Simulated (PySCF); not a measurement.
Constitutional and geometric isomers with formula C2H2Cl2. All species are isolated molecules in the gas phase. Strings in code marks are SMILES.

The numbers are results of PySCF with PBE-D3(BJ)/def2-TZVP // r2SCAN-D4/def2-TZVP, not measurements. Delta-SCF ions had no search for a lower state. 

| species | HOMO (eV) | vertical ionisation energy (Delta-SCF) (eV) |
|---|---|---|
| `C=C(Cl)Cl` | -6.41 | 9.56 |
| `Cl/C=C/Cl` | -6.17 | 9.31 |
| `Cl/C=C\Cl` | -6.19 | 9.36 |
